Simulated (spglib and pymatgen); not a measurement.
**CoH₈(BrO₂)₂: one structure**

```
CoH8(BrO2)2
1.0
    6.12239     0.00000     0.00000
    0.00000     7.59582     0.00000
   -2.99874     0.00000     8.11614
Co H Br O
2 16 4 8
Direct
  0.00000   0.00000   0.00000
  0.00000   0.50000   0.50000
  0.36880   0.70170   0.49660
  0.63120   0.29830   0.50340
  0.63120   0.20170   0.00340
  0.36880   0.79830   0.99660
  0.38350   0.68230   0.67950
  0.61650   0.31770   0.32050
  0.61650   0.18230   0.82050
  0.38350   0.81770   0.17950
  0.89070   0.57100   0.16720
  0.10930   0.42900   0.83280
  0.10930   0.07100   0.33280
  0.89070   0.92900   0.66720
  0.09600   0.43140   0.21490
  0.90400   0.56860   0.78510
  0.90400   0.93140   0.28510
  0.09600   0.06860   0.71490
  0.30130   0.23010   0.57580
  0.69870   0.76990   0.42420
  0.69870   0.73010   0.92420
  0.30130   0.26990   0.07580
  0.27150   0.68380   0.56540
  0.72850   0.31620   0.43460
  0.72850   0.18380   0.93460
  0.27150   0.81620   0.06540
  0.99170   0.49800   0.25860
  0.00830   0.50200   0.74140
  0.00830   0.99800   0.24140
  0.99170   0.00200   0.75860
```

Task: Reduce this cell to its standard setting and name the space group.

Result: Monoclinic, point group 2/m, Pearson symbol mP30; the primitive cell holds 30 atoms. Sites, in one of the equivalent choices of origin:

Space group P2₁/c (No. 14); a = 6.122 Å, b = 7.596 Å, c = 8.652 Å, α = γ = 90.00°, β = 110.28°

```
atom  site  symmetry       x       y       z
----  ----  --------  ------  ------  ------
Co      2a        -1  0.0000  0.0000  0.0000
H       4e         1  0.6312  0.2017  0.0034
H       4e         1  0.6165  0.3177  0.3205
H       4e         1  0.1093  0.0710  0.3328
H       4e         1  0.0960  0.4314  0.2149
Br      4e         1  0.3013  0.2699  0.0758
O       4e         1  0.2715  0.8162  0.0654
O       4e         1  0.0083  0.9980  0.2414
```

Coordinates from mp-23965 of the Materials Project (computed, not measured). Analysis: spglib and pymatgen, 0.01 Å.
